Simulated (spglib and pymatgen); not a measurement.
**Rb9O2: one structure**

```yaml
crystal:
  lattice:
    - [8.42725, 0.00000, 0.00000]
    - [0.00000, 14.27902, 0.00000]
    - [-3.15455, 0.00000, 11.34364]
  atoms:
    - { symbol: Rb, position: [0.72620, 0.11300, 0.45470] }
    - { symbol: Rb, position: [0.27380, 0.88700, 0.54530] }
    - { symbol: Rb, position: [0.27380, 0.61300, 0.54530] }
    - { symbol: Rb, position: [0.72620, 0.38700, 0.45470] }
    - { symbol: Rb, position: [0.93950, 0.12570, 0.18430] }
    - { symbol: Rb, position: [0.06050, 0.87430, 0.81570] }
    - { symbol: Rb, position: [0.06050, 0.62570, 0.81570] }
    - { symbol: Rb, position: [0.93950, 0.37430, 0.18430] }
    - { symbol: Rb, position: [0.02550, 0.25000, 0.89830] }
    - { symbol: Rb, position: [0.97450, 0.75000, 0.10170] }
    - { symbol: Rb, position: [0.14780, 0.25000, 0.49570] }
    - { symbol: Rb, position: [0.85220, 0.75000, 0.50430] }
    - { symbol: Rb, position: [0.56640, 0.25000, 0.15070] }
    - { symbol: Rb, position: [0.43360, 0.75000, 0.84930] }
    - { symbol: Rb, position: [0.61300, 0.38830, 0.86410] }
    - { symbol: Rb, position: [0.38700, 0.61170, 0.13590] }
    - { symbol: Rb, position: [0.38700, 0.88830, 0.13590] }
    - { symbol: Rb, position: [0.61300, 0.11170, 0.86410] }
    - { symbol: O, position: [0.15450, 0.75000, 0.65900] }
    - { symbol: O, position: [0.84550, 0.25000, 0.34100] }
    - { symbol: O, position: [0.22160, 0.75000, 0.99530] }
    - { symbol: O, position: [0.77840, 0.25000, 0.00470] }
```

### Question
Give the reciprocal lattice vectors (with 2π) and the volume of the Brillouin zone.

### Answer
rows in 1/Å:
```
0.7456  0.0000  0.2073
0.0000  0.4400  0.0000
0.0000  0.0000  0.5539
```

Zone volume 0.1817 Å⁻³.

### Question
How many irreducible k-points remain of a Γ-centred 6×4×4 mesh, with time reversal?

### Answer
42 of 96.

The structure is the DFT-relaxed one (GGA, GGA+U or r2SCAN) of Materials Project entry mp-27561. (spglib and pymatgen; tolerance 0.01 Å.)
